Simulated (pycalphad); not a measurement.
All values are pycalphad results on the COST 507 light-alloy database (1999) (1 atm), not direct measurements. No gas phase is included, though pure Al would boil below 3050 K. The data set is of 1999 and partly superseded. Diffusion is slow at the low end, where real alloys seldom reach equilibrium.

Molar enthalpy of W-74.1Al (at.%) in equilibrium (SER reference):

```json
[
 {"T (K)": "3050", "H (kJ/mol)": "94.19", "phases": "LIQUID"},
 {"T (K)": "2900", "H (kJ/mol)": "89.05", "phases": "LIQUID"},
 {"T (K)": "2750", "H (kJ/mol)": "83.98", "phases": "LIQUID"},
 {"T (K)": "2600", "H (kJ/mol)": "78.98", "phases": "LIQUID"},
 {"T (K)": "2450", "H (kJ/mol)": "74.04", "phases": "LIQUID"},
 {"T (K)": "2300", "H (kJ/mol)": "69.16", "phases": "LIQUID"},
 {"T (K)": "2150", "H (kJ/mol)": "64.32", "phases": "LIQUID"},
 {"T (K)": "2100", "H (kJ/mol)": "62.72", "phases": "LIQUID"},
 {"T (K)": "2000", "H (kJ/mol)": "59.39", "phases": "LIQUID + BCC_A2"},
 {"T (K)": "1850", "H (kJ/mol)": "53.39", "phases": "LIQUID + AL2W"},
 {"T (K)": "1700", "H (kJ/mol)": "46.86", "phases": "AL7W3 + LIQUID"},
 {"T (K)": "1600", "H (kJ/mol)": "38.75", "phases": "AL77W23 + AL7W3"},
 {"T (K)": "1550", "H (kJ/mol)": "26.31", "phases": "AL4W + BCC_A2"},
 {"T (K)": "1400", "H (kJ/mol)": "21.63", "phases": "AL4W + BCC_A2"},
 {"T (K)": "1250", "H (kJ/mol)": "16.97", "phases": "AL4W + BCC_A2"},
 {"T (K)": "1100", "H (kJ/mol)": "12.32", "phases": "AL4W + BCC_A2"},
 {"T (K)": "950", "H (kJ/mol)": "7.61", "phases": "AL4W + BCC_A2"},
 {"T (K)": "800", "H (kJ/mol)": "2.94", "phases": "AL4W + BCC_A2"},
 {"T (K)": "650", "H (kJ/mol)": "-1.39", "phases": "AL4W + BCC_A2"},
 {"T (K)": "500", "H (kJ/mol)": "-5.49", "phases": "AL4W + BCC_A2"}
]
```

Cooling from 2100 K to 1600 K, across the freezing range, releases 24.0 kJ/mol, or 355 J/g. The slope is 32 J/(mol K) in the liquid and 249 J/(mol K) just below the solidus, where it includes any heat of precipitation. Liquidus 2070 K, solidus 1648 K. Changes were sought between steps of 50 K, so a narrower field can be missed.

Database names, with the compositions (at.%) that they take in these runs: AL2W: Al 67 W 33; AL7W3: Al 70 W 30; AL77W23: Al 77 W 23; AL4W: Al 80 W 20. BCC_A2 is bcc.
